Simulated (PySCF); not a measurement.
Gas-phase reaction: 3 BHF2 + 2 NH3 ⇌ 2 BF3.NH3 + BH + 2 H

Computed with PySCF and rigid-rotor harmonic-oscillator thermochemistry at 1 bar. † marks an energy on the PBE0/def2-TZVP geometry and frequencies; other levels use their own. MP2 freezes the core. 6-31G* has spherical d functions here. Open shells (unrestricted): H (multiplicity 2); the rest are closed-shell singlets. B3LYP is the form with VWN-RPA correlation. Adducts (BF3.NH3) have no counterpoise correction, and HF, PBE, BLYP, B3LYP and PBE0 lack dispersion. BF3.NH3: computed as isolated molecules; such fragments, hydroxides, amides, oligomers or adducts are transient or little studied in the gas. MP2 isn't extrapolated to the basis-set limit.

| level | ΔH°(298 K), kJ |
|---|---|
| B3LYP/6-31G* | ___ |
| B3LYP/def2-TZVP† | ___ |
| BLYP/def2-TZVP† | 714 |
| HF/def2-TZVP† | 565 |
| M06-2X/def2-TZVP† | ___ |
| MP2/def2-SVP† | 589 |
| MP2/def2-TZVPP† | 638 |
| PBE0/def2-QZVP† | 661 |
| LDA/def2-TZVP† | 656 |
| ωB97M-V/def2-TZVP† | ___ |
| ωB97X-V/def2-TZVP† | 649 |

Q: What belongs in the gaps?

A: 
- B3LYP/6-31G*, ΔH°(298 K), kJ: 675
- B3LYP/def2-TZVP†, ΔH°(298 K), kJ: 697
- M06-2X/def2-TZVP†, ΔH°(298 K), kJ: 633
- ωB97M-V/def2-TZVP†, ΔH°(298 K), kJ: 646
